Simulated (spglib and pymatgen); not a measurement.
```cif
data_Cd4Ho4Ni16
_chemical_formula_sum 'Ho4 Cd4 Ni16'
_space_group_name_H-M_alt 'F-43m'
_space_group_IT_number 216
_space_group_name_Hall 'F -4 2 3'
_cell_length_a 6.94483
_cell_length_b 6.94483
_cell_length_c 6.94483
_cell_angle_alpha 90.000
_cell_angle_beta 90.000
_cell_angle_gamma 90.000
loop_
_atom_site_label
_atom_site_type_symbol
_atom_site_symmetry_multiplicity
_atom_site_Wyckoff_symbol
_atom_site_fract_x
_atom_site_fract_y
_atom_site_fract_z
_atom_site_occupancy
Ho1 Ho 4 a 0.00000 0.00000 0.00000 1
Cd1 Cd 4 c 0.25000 0.25000 0.25000 1
Ni1 Ni 16 e 0.62388 0.62388 0.62388 1
```

Problem. Decompose the zone-centre vibrations into irreducible representations and say which are IR or Raman active.

Solution. Point group -43m, 6 atoms in the primitive cell, 18 modes. Γ = A1 + E + T1 + 4T2. Acoustic: T2. IR active: 3T2. Raman active: A1 + E + 3T2. Silent: T1. (Labels as in phonopy's character tables, standard setting.)

The structure is the DFT-relaxed one (GGA, GGA+U or r2SCAN) of Materials Project entry mp-1077332. By spglib and pymatgen, symprec 0.01 Å.
